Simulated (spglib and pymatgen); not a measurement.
## HfCuSn structure problem

Given:

```
CELL_PARAMETERS angstrom
      4.44755     0.00000     0.00000
     -2.22377     3.85169     0.00000
      0.00000     0.00000     6.41241
ATOMIC_POSITIONS crystal
  Hf 0.00000 0.00000 0.00492
  Hf 0.00000 0.00000 0.50492
  Cu 0.33333 0.66667 0.68653
  Cu 0.66667 0.33333 0.18653
  Sn 0.33333 0.66667 0.26035
  Sn 0.66667 0.33333 0.76035
```

Q: Find the space group, the conventional cell and the occupied Wyckoff positions.

A: Hexagonal, point group 6mm, Pearson symbol hP6; the primitive cell holds 6 atoms. Sites, in one of the equivalent choices of origin:

Space group P6₃mc (No. 186); a = b = 4.448 Å, c = 6.412 Å, α = β = 90.00°, γ = 120.00°

| atom | site | symmetry | x | y | z |
|---|---|---|---|---|---|
| Hf | 2a | 3m. | 0.0000 | 0.0000 | 0.0049 |
| Cu | 2b | 3m. | 0.6667 | 0.3333 | 0.1865 |
| Sn | 2b | 3m. | 0.3333 | 0.6667 | 0.2603 |

Coordinates from mp-1018713 of the Materials Project (computed, not measured). By spglib and pymatgen, symprec 0.01 Å.
